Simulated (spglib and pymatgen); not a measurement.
```cif
data_Cr9Fe3Mn6O24
_chemical_formula_sum 'Mn6 Cr9 Fe3 O24'
_space_group_name_H-M_alt 'R-3m :H'
_space_group_IT_number 166
_space_group_name_Hall '-R 3 2"'
_cell_length_a 6.09982
_cell_length_b 6.09982
_cell_length_c 14.89711
_cell_angle_alpha 90.000
_cell_angle_beta 90.000
_cell_angle_gamma 120.000
loop_
_atom_site_label
_atom_site_type_symbol
_atom_site_symmetry_multiplicity
_atom_site_Wyckoff_symbol
_atom_site_fract_x
_atom_site_fract_y
_atom_site_fract_z
_atom_site_occupancy
Mn1 Mn 6 c 0.00000 0.00000 0.37545 1
Cr1 Cr 9 d 0.50000 0.50000 0.50000 1
Fe1 Fe 3 a 0.00000 0.00000 0.00000 1
O1 O 6 c 0.00000 0.00000 0.23609 1
O2 O 18 h 0.14911 0.29822 0.08846 1
```

What layers does a cut along (110) meet, and what is the surface unit cell?

Surface mesh 6.088 Å × 8.618 Å, angle 90.2°, area 52.46 Å². The stacking repeats (up to a lateral shift) every 3.050 Å. Layers (atoms within 0.1 Å grouped), per mesh:

```json
[
 {"layer": "1", "height (Å)": "0.00", "atoms": "O4 Cr Fe Mn2", "formal charge": "+2", "gap to next (Å)": "1.36"},
 {"layer": "2", "height (Å)": "1.36", "atoms": "O2", "formal charge": "-4", "gap to next (Å)": "0.16"},
 {"layer": "3", "height (Å)": "1.52", "atoms": "Cr2", "formal charge": "+6", "gap to next (Å)": "0.16"},
 {"layer": "4", "height (Å)": "1.69", "atoms": "O2", "formal charge": "-4", "gap to next (Å)": "1.36"}
]
```

With formal charges Mn +2, Cr +3, Fe +3, O -2: every repeat unit of whole layers carries a dipole, Tasker type III (polar); the ideal cut needs charge compensation.

The structure is the DFT-relaxed one (GGA, GGA+U or r2SCAN) of Materials Project entry mp-1222018. Analysis: spglib and pymatgen, 0.01 Å.
